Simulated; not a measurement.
## NaTaS3 (built on the sites of a database entry of NaNbO3): following an unstable mode

Wanted: the energy along a soft mode of NaTaS3 (built on the sites of a database entry of NaNbO3) and the structure at the end.

Main program and level: unnamed code; DFT PBEsol, scalar-relativistic, plane waves, PAW.

This is a report of a sequence of runs, with most program output left out.

The structure was built from a prototype and need not be the compound's stable phase.

## 1. Starting point

The structure is cubic, space group Pm-3m (No. 221). Conventional cell: a = 4.785 Å, b = 4.785 Å, c = 4.785 Å, α = 90.00°, β = 90.00°, γ = 90.00°. Nearest to Na lie 12 S at 3.38 Å. Nearest to Ta lie 6 S at 2.39 Å. Nearest to S lie 2 Ta at 2.39 Å and 4 Na at 3.38 Å. Farther neighbours and most contacts between anions are not listed.

## 2. The dispersion

The cell comes from relaxations at this level that are not shown. Stability and thermal properties need the whole zone. Linear response on a 2×2×2 q mesh gives force constants as far as a supercell of that size would.

Contents of input.yaml:

```yaml
crystal:
  lattice:
    - [4.7850491374, 0.0, 0.0]
    - [0.0, 4.7850491374, 0.0]
    - [0.0, 0.0, 4.7850491374]
  atoms:
    - { symbol: Na, position: [0.0, 0.0, 0.0] }
    - { symbol: Ta, position: [0.5, 0.5, 0.5] }
    - { symbol: S, position: [0.5, 0.5, 0.0] }
    - { symbol: S, position: [0.0, 0.5, 0.5] }
    - { symbol: S, position: [0.5, 0.0, 0.5] }
kpoints:
  mp_grid: { grid: [8, 8, 8] }
hamiltonian:
  xc: pbesol
scf:
  occupations: { method: methfessel_paxton, width: 0.15 }
output:
  eigenvalues: true
phonons:
  method: dfpt
  qmesh: [2, 2, 2]
  temperatures: { t_max: 1000, t_step: 50 }
  qpath:
    path:
      - [[0.0, 0.0, 0.0], [0.0, 0.5, 0.0], [0.5, 0.5, 0.0], [0.0, 0.0, 0.0], [0.5, 0.5, 0.5], [0.0, 0.5, 0.0]]
      - [[0.5, 0.5, 0.5], [0.5, 0.5, 0.0]]
    npoints: 10
```

On the command line:

```console
$ dft run input.yaml --threads 4 --pin off --max-ram 7168MiB --backend cpu --events-out ev --progress --plain --runs-dir out
```

It took 2.8 min on 4 threads of Arm Neoverse V1, shared host; peak memory 1.1 GiB.

Numbers from this step:

* volume per atom: 21.91 Å³
* gap on the k-mesh: 0 eV
* sum-rule residual before enforcement: 1.23e-4 eV/Å²
* lowest frequency on the path: -184.6 cm⁻¹
* point group: m-3m
* highest frequency on the path or at a solved wavevector: 508.5 cm⁻¹
* highest optical mode at the zone centre (no LO-TO term): 353.5 cm⁻¹
* lowest optical zone-centre mode: -30.09 cm⁻¹
* lowest mode on the q mesh (acoustic modes at Γ apart): -184.6 cm⁻¹

Frequencies (cm⁻¹) solved at each irreducible wavevector; negative means imaginary. Frequencies by wavevector, by row:

```tsv
q in reciprocal lattice units	star	mode 1	mode 2	mode 3	mode 4	mode 13	mode 14	mode 15
0 0 0	1	-30.1	-30.1	-30.1	0	353.5	353.5	353.5
0 0 -0.5	3	-23.7	-23.7	-19.6	-19.6	350	350	451
0 -0.5 -0.5	3	-110.7	-31.4	-12.5	7.7	209.5	346.7	483.7
-0.5 -0.5 -0.5	1	-184.6	-184.6	-111.1	-111.1	206.2	206.2	508.4
```

Interpolated from a 2×2×2 q mesh. Phonon branches along the path, in cm⁻¹:

```tsv
point	branch 1	branch 2	branch 3	branch 4	branch 12	branch 13	branch 14	branch 15
Γ	-30	-30	-30	0	88	354	354	354
halfway	-28	-28	-4	-4	144	352	352	402
X	-24	-24	-20	-20	197	350	350	451
halfway	-50	-26	-19	-16	204	273	349	471
M	-111	-31	-12	8	186	210	347	484
halfway	-30	-25	-16	9	177	311	350	440
Γ	-30	-30	-30	0	88	354	354	354
halfway	-42	-42	-22	21	182	285	285	474
R	-185	-185	-111	-111	206	206	206	508
halfway	-58	-45	-31	-18	206	224	254	495
X	-24	-24	-20	-20	197	350	350	451
jump to R	-185	-185	-111	-111	206	206	206	508
halfway	-111	-56	-46	-46	198	198	208	505
M	-111	-31	-12	8	186	210	347	484
```

Symmetry leaves 4 wavevectors to solve. The lowest mode among them, the acoustic zeros apart, lies at q = (-0.5, -0.5, -0.5) and is imaginary, 184.6i cm⁻¹, so the energy falls along it.

## 3. The mode frozen in, largest atomic shift 0 Å

The mode followed lies at q = (-0.5, -0.5, -0.5) with frequency 184.6i cm⁻¹ and is 2-fold degenerate, the softest among the wavevectors solved. At small amplitude the distorted cell has space group no. 140 by a symmetry search on the positions. The undistorted cell that holds it gives the zero of energy on the same k mesh.

System of this step: NaTaS3 (built on the sites of a database entry of NaNbO3). It takes space group Pm-3m (No. 221, cubic). The conventional cell has a = 4.785 Å, b = 4.785 Å, c = 4.785 Å, α = 90.00°, β = 90.00°, γ = 90.00°. Nearest to Na lie 12 S at 3.38 Å. Nearest to Ta lie 6 S at 2.39 Å. Nearest to S lie 2 Ta at 2.39 Å and 4 Na at 3.38 Å. Farther neighbours and most contacts between anions are not listed.

Contents of input.yaml:

```yaml
crystal:
  lattice:
    - [4.7850491374, 4.7850491374, 0.0]
    - [4.7850491374, 0.0, 4.7850491374]
    - [4.7850491374, 0.0, -4.7850491374]
  atoms:
    - { symbol: Na, position: [0.0, 0.0, 0.0] }
    - { symbol: Na, position: [0.0, 0.5, 0.5] }
    - { symbol: Ta, position: [0.5, 0.25, 0.75] }
    - { symbol: Ta, position: [0.5, 0.75, 0.25] }
    - { symbol: S, position: [0.5, 0.0, 0.0] }
    - { symbol: S, position: [0.5, 0.5, 0.5] }
    - { symbol: S, position: [0.5, 0.0, 0.5] }
    - { symbol: S, position: [0.5, 0.5, 0.0] }
    - { symbol: S, position: [0.0, 0.5, 0.0] }
    - { symbol: S, position: [0.0, 0.0, 0.5] }
kpoints:
  mp_grid: { grid: [8, 8, 8] }
hamiltonian:
  xc: pbesol
scf:
  occupations: { method: methfessel_paxton, width: 0.15 }
output:
  forces: true
  stress: true
  eigenvalues: true
```

Elapsed: 4.9 s, on 4 threads; peak memory 0.73 GiB; 19 s of CPU time.

This step gave:

- pressure: -0.1594 GPa
- gap on the k-mesh: 0.03281 eV
- energy from the undistorted cell: 0 meV/atom

The run ends at a pressure of -0.16 GPa.

## 4. The mode frozen in, largest atomic shift 0.04 Å

The atoms are moved along the unstable eigenvector, the largest shift by 0.04 Å, with the cell fixed.

input.yaml, the sections that differ from step 3:

```yaml
crystal:
  lattice:
    - [4.7850491374, 4.7850491374, 0.0]
    - [4.7850491374, 0.0, 4.7850491374]
    - [4.7850491374, 0.0, -4.7850491374]
  atoms:
    - { symbol: Na, position: [0.0, 0.0, 0.0] }
    - { symbol: Na, position: [0.0, 0.5, 0.5] }
    - { symbol: Ta, position: [0.5, 0.25, 0.75] }
    - { symbol: Ta, position: [0.5, 0.75, 0.25] }
    - { symbol: S, position: [0.5, 0.0, 0.0] }
    - { symbol: S, position: [0.5, 0.5, 0.5] }
    - { symbol: S, position: [0.5, -0.0041796854, 0.4958203146] }
    - { symbol: S, position: [0.5, 0.5041796854, 0.0041796854] }
    - { symbol: S, position: [0.0083593708, 0.4958203146, -0.0041796854] }
    - { symbol: S, position: [-0.0083593708, 0.0041796854, 0.5041796854] }
# kpoints, hamiltonian, scf, output: as in step 3
```

Elapsed: 11 s, on 4 threads; peak memory 0.89 GiB.

Numbers from this step:

* pressure: 0.004786 GPa
* gap on the k-mesh: 0.1091 eV
* energy from the undistorted cell: -0.892 meV/atom

The energy, extrapolated to zero smearing, is -0.89 meV/atom against the undistorted cell.

The run ends at a pressure of 0.00 GPa, with forces up to 0.019 eV/Å.

## 5. Energy along the mode, all amplitudes (two of the runs are shown above)

An imaginary frequency means negative curvature, so the energy should fall and then rise again as anharmonic terms take over.

This step gave:

```yaml
depth_at_the_lowest_point_sampled: 0.892 meV/atom
largest_atomic_shift_at_that_point: 0.04 Å
```

Energy from the parent against largest atomic shift:

```tsv
largest atomic shift (Å)	energy from the parent (meV/atom)
0.0000	0
0.0400	-0.892
0.0800	2.85
0.1400	27.7
```

Displacement at unit largest shift by atom:

```tsv
atom	x (Å)	y (Å)	z (Å)	size
Na1	0.00	0.00	0.00	0.00
Na2	0.00	0.00	0.00	0.00
Ta3	0.00	0.00	0.00	0.00
Ta4	0.00	0.00	0.00	0.00
S5	0.00	0.00	0.00	0.00
S6	0.00	0.00	0.00	0.00
S7	-1.00	0.00	0.00	1.00
S8	1.00	0.00	0.00	1.00
S9	0.00	1.00	0.00	1.00
S10	0.00	-1.00	0.00	1.00
```

The lowest of the steps tried is at 0.04 Å, 0.892 meV/atom below the parent; the bottom of the well need not coincide with a step.

## 6. Relaxation from the frozen mode

Starting from the lowest point found, all atoms and the cell are let go, so that strain and other modes of the same symmetry can join in.

Changes to input.yaml since step 4:

```diff
@@ -26 +26,6 @@
   eigenvalues: true
+relax:
+  adjacent_minimum: "off"
+  f_tol: 0.002
+  max_steps: 120
+  cell: { stress_tol: 0.03 }
```

Run time: 53 s. Hardware: 4 threads; peak memory 0.93 GiB.

Little changed from the start: no atom moved by 0.005 Å and no cell edge by 0.1 %.

This step gave:

```
pressure          : -0.002316 GPa
gap on the k-mesh : 0.1023 eV
```

The distorted start has space group I4/mcm; the relaxation ends in I4/mcm.

## 7. Results

```
unstable mode of the parent                                                      : q = (-0.5, -0.5, -0.5), 185i cm⁻¹
depth at the lowest point sampled                                                : 0.892 meV/atom
largest atomic shift at that point                                               : 0.04 Å
space group reached (within 0.01 Å)                                              : I4/mcm
energy gained over the parent (first relaxation, on the mesh of the frozen mode) : 0.895 meV/atom
volume per atom, phase reached                                                   : 21.9 Å³
gap on the k-mesh, phase reached                                                 : 0.102 eV
```

Along this mode the structure falls into I4/mcm, 0.895 meV/atom below the parent. At the parent's cell the well is 0.892 meV/atom deep on the steps tried, with its lowest point at a shift of 0.04 Å. Relaxing atoms and cell changes the gain by +0.00 meV/atom against the lowest step (energies at zero smearing). The modes of the phase reached were not computed on this path. How so shallow a well moves with the k mesh was not tested. Of the 6 patterns followed to their end from this parent, this one ends 85.1 meV/atom above the lowest, I4/mcm. Another end point lies within 1 meV/atom; how such a difference moves with mesh and cutoff was not tested. Each path keeps the symmetry of its pattern, so a lower phase may lie along a pattern not tried. With no gap, or one that is small against the smearing, the frequencies hang on the k mesh and the smearing, most of all near Kohn anomalies. Spin-orbit coupling is left out, which can matter for the heavy elements here. The starting cell was built on a prototype and not taken from a measurement, so the phase need not exist.

[Logs are printed without paths, hosts, clocks, repeated set-up lines and the standing remarks that a program may print on its own settings, such as how far it seeks lower states.]

[Hosts, paths, dates, database ids (printed as entryN), source tags and the programs' standing remarks are cut or masked in the printed files.]
